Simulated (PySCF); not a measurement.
Gas-phase reaction: 2 GeHF3 + GeH4 → 3 GeH2F2

Energies from PySCF, thermal terms from the rigid-rotor harmonic-oscillator model, ideal gas at 1 bar. † marks an energy on the PBE0/def2-TZVP geometry and frequencies; other levels use their own. 6-31G* has spherical d functions here. All species are closed-shell singlets. B3LYP is the form with VWN-RPA correlation. Ge: all electrons, no relativistic terms. GeHF3, GeH2F2: computed as isolated molecules; such fragments, hydroxides, amides, oligomers or adducts are transient or little studied in the gas. The harmonic model lacks anharmonicity and excited electronic states, which grow with temperature; levels with a mode under 35 cm⁻¹ are left out.

ΔH° and ΔS° at 298 K: B3LYP/6-31G* 24 kJ, 24 J/K; B3LYP/def2-TZVP† 11 kJ, 25 J/K; BLYP/def2-TZVP† 8 kJ, 25 J/K.

Problem. With the heat capacities included, give log10 K (1 bar) at 600, 800, 1400, 1800, 2500 K from B3LYP/6-31G*, B3LYP/def2-TZVP†, BLYP/def2-TZVP†.

Solution. 
```json
[
 {"T (K)": "600", "B3LYP/6-31G*": "-0.8", "B3LYP/def2-TZVP†": "0.3", "BLYP/def2-TZVP†": "0.6"},
 {"T (K)": "800", "B3LYP/6-31G*": "-0.3", "B3LYP/def2-TZVP†": "0.5", "BLYP/def2-TZVP†": "0.7"},
 {"T (K)": "1400", "B3LYP/6-31G*": "0.3", "B3LYP/def2-TZVP†": "0.8", "BLYP/def2-TZVP†": "0.9"},
 {"T (K)": "1800", "B3LYP/6-31G*": "0.5", "B3LYP/def2-TZVP†": "0.9", "BLYP/def2-TZVP†": "1.0"},
 {"T (K)": "2500", "B3LYP/6-31G*": "0.6", "B3LYP/def2-TZVP†": "1.0", "BLYP/def2-TZVP†": "1.0"}
]
```
